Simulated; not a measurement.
Relaxations of different proposals for one formula. [Si(Me)Cl3]+. Multiplicity 2 throughout.

Start A:

```xyz
8

C     -0.5276    -0.9138    -0.2528
Si     0.4223     0.7315    -0.2528
Cl    -0.5891     2.4833    -0.2528
Cl     2.4450     0.7315    -0.2528
Cl     0.4223     0.7315     1.7699
H      0.1313    -1.7487    -0.0312
H     -1.3184    -0.9117     0.4920
H     -0.9859    -1.1036    -1.2194
```
Charge +1, spin multiplicity 2.

Level of theory: PBE0/def2-TZVP, unrestricted as run.

|  | start | first stationary point | final structure | point group | ΔE (kcal/mol) |
|---|---|---|---|---|---|
| A | trigonal monopyramidal, Cl at the apex | minimum | same bonds, four-coordinate with largest angles of 119° and 115°; against D: C–Si 1.82 against 2.15 Å; Cl–Si 1.98/2.11 against 1.98 Å; sorted bond angles differing by up to 38°; Cl–Si–C–H torsions 44/59/77° against 60°, perhaps another electronic state | Cs | 3.9 |
| B | reference geometry (rough parent molecule geometry) | minimum | same bonds, four-coordinate with largest angles of 117° and 117° | C3v | 0.0 |
| C | square pyramidal with the centre at the apex | minimum | same bonds, four-coordinate with largest angles of 119° and 115°; against D: C–Si 1.82 against 2.15 Å; Cl–Si 1.98/2.11 against 1.98 Å; sorted bond angles differing by up to 38°; Cl–Si–C–H torsions 44/59/77° against 60°, perhaps another electronic state | Cs | 3.9 |
| D | ligands placed rigidly round Si2: trigonal monopyramidal | minimum | same bonds, four-coordinate with largest angles of 117° and 117° | C3v | 0.0 |
| E | ligands placed rigidly round Si2: seesaw | minimum | same bonds, four-coordinate with largest angles of 119° and 115°; against D: C–Si 1.82 against 2.15 Å; Cl–Si 1.98/2.11 against 1.98 Å; sorted bond angles differing by up to 38°; Cl–Si–C–H torsions 44/59/77° against 60°, perhaps another electronic state | Cs | 3.9 |
| F | seesaw, trans Cl/Cl | minimum | same bonds, four-coordinate with largest angles of 119° and 115°; against D: C–Si 1.82 against 2.15 Å; Cl–Si 1.98/2.11 against 1.98 Å; sorted bond angles differing by up to 38°; Cl–Si–C–H torsions 44/59/77° against 60°, perhaps another electronic state | Cs | 3.9 |
| G | square planar, trans C/Cl, Cl/Cl | minimum | same bonds, four-coordinate with largest angles of 119° and 115°; against D: C–Si 1.82 against 2.15 Å; Cl–Si 1.98/2.11 against 1.98 Å; sorted bond angles differing by up to 38°; Cl–Si–C–H torsions 44/59/77° against 60°, perhaps another electronic state | Cs | 3.9 |

ΔE is the electronic energy of the final structure above the lowest one found. Bonds are judged by distance (1.2 times the sum of covalent radii, 1.32 for bridging hydrogen, 1.5 where pieces are held stiffly; atoms across a flat four-ring of two O, N, S or halogen bridges, and doubly bridged s-block atoms, are not joined). A few starts can't show that the lowest structure is among them.
